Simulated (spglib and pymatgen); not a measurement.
## Nd₂Ga₁₂Ni: a form to analyse

Space group P4/nbm, origin choice 1 (No. 125); a = b = 6.0064 Å, c = 15.3143 Å, α = β = γ = 90.00°

```csv
atom,site,symmetry,x,y,z
Nd,4h,2.mm,0.0000,0.5000,0.2440
Ga,8m,..m,0.1727,0.3273,0.4290
Ga,8m,..m,0.2506,0.2494,0.0836
Ga,4g,4..,0.0000,0.0000,0.3414
Ga,4g,4..,0.0000,0.0000,0.1821
Ni,2c,-42m,0.0000,0.5000,0.0000
```

Problem. List the strongest reflections for Ag Kα radiation (λ = 0.560885 Å).

Solution. Simulated powder pattern, Ag Kα, λ = 0.560885 Å (kinematic, ideal powder, no thermal factors, no anomalous dispersion; the 30 strongest lines at most, above 1 %, up to 2θ = 30°):

```json
[
 {"2θ (°)": "2.10", "d (Å)": "15.314", "I/Imax (%)": "6.2", "hkl": "(001)"},
 {"2θ (°)": "11.32", "d (Å)": "2.844", "I/Imax (%)": "54", "hkl": "(114)"},
 {"2θ (°)": "11.51", "d (Å)": "2.796", "I/Imax (%)": "100", "hkl": "(202)"},
 {"2θ (°)": "12.62", "d (Å)": "2.552", "I/Imax (%)": "13", "hkl": "(006)"},
 {"2θ (°)": "12.70", "d (Å)": "2.535", "I/Imax (%)": "11", "hkl": "(212)"},
 {"2θ (°)": "13.55", "d (Å)": "2.377", "I/Imax (%)": "14", "hkl": "(213)"},
 {"2θ (°)": "13.63", "d (Å)": "2.363", "I/Imax (%)": "28", "hkl": "(204)"},
 {"2θ (°)": "14.65", "d (Å)": "2.199", "I/Imax (%)": "12", "hkl": "(214)"},
 {"2θ (°)": "14.73", "d (Å)": "2.188", "I/Imax (%)": "39", "hkl": "(116)+(007)"},
 {"2θ (°)": "15.03", "d (Å)": "2.144", "I/Imax (%)": "16", "hkl": "(205)"},
 {"2θ (°)": "15.18", "d (Å)": "2.124", "I/Imax (%)": "66", "hkl": "(220)"},
 {"2θ (°)": "16.58", "d (Å)": "1.945", "I/Imax (%)": "27", "hkl": "(206)+(117)"},
 {"2θ (°)": "17.11", "d (Å)": "1.885", "I/Imax (%)": "8.3", "hkl": "(311)"},
 {"2θ (°)": "18.49", "d (Å)": "1.745", "I/Imax (%)": "14", "hkl": "(118)+(225)"},
 {"2θ (°)": "18.97", "d (Å)": "1.702", "I/Imax (%)": "35", "hkl": "(314)+(009)"},
 {"2θ (°)": "19.78", "d (Å)": "1.632", "I/Imax (%)": "6.4", "hkl": "(226)"},
 {"2θ (°)": "20.01", "d (Å)": "1.614", "I/Imax (%)": "13", "hkl": "(208)+(315)"},
 {"2θ (°)": "21.21", "d (Å)": "1.524", "I/Imax (%)": "17", "hkl": "(316)+(227)"},
 {"2θ (°)": "21.53", "d (Å)": "1.502", "I/Imax (%)": "16", "hkl": "(400)"},
 {"2θ (°)": "21.63", "d (Å)": "1.494", "I/Imax (%)": "7.2", "hkl": "(401)"},
 {"2θ (°)": "24.01", "d (Å)": "1.348", "I/Imax (%)": "25", "hkl": "(318)+(405)"},
 {"2θ (°)": "24.39", "d (Å)": "1.328", "I/Imax (%)": "7.0", "hkl": "(334)+(229)"},
 {"2θ (°)": "24.48", "d (Å)": "1.323", "I/Imax (%)": "16", "hkl": "(422)+(1 1 11)"},
 {"2θ (°)": "25.39", "d (Å)": "1.276", "I/Imax (%)": "6.2", "hkl": "(0 0 12)"},
 {"2θ (°)": "25.57", "d (Å)": "1.267", "I/Imax (%)": "7.1", "hkl": "(424)+(319)"},
 {"2θ (°)": "26.18", "d (Å)": "1.238", "I/Imax (%)": "19", "hkl": "(336)+(407)"},
 {"2θ (°)": "26.36", "d (Å)": "1.230", "I/Imax (%)": "11", "hkl": "(425)"},
 {"2θ (°)": "27.30", "d (Å)": "1.189", "I/Imax (%)": "6.4", "hkl": "(337)+(426)"},
 {"2θ (°)": "28.85", "d (Å)": "1.126", "I/Imax (%)": "7.3", "hkl": "(514)+(409)"},
 {"2θ (°)": "29.71", "d (Å)": "1.094", "I/Imax (%)": "11", "hkl": "(2 2 12)+(0 0 14)"}
]
```

Coordinates from mp-864627 of the Materials Project (computed, not measured). By spglib and pymatgen, symprec 0.01 Å.
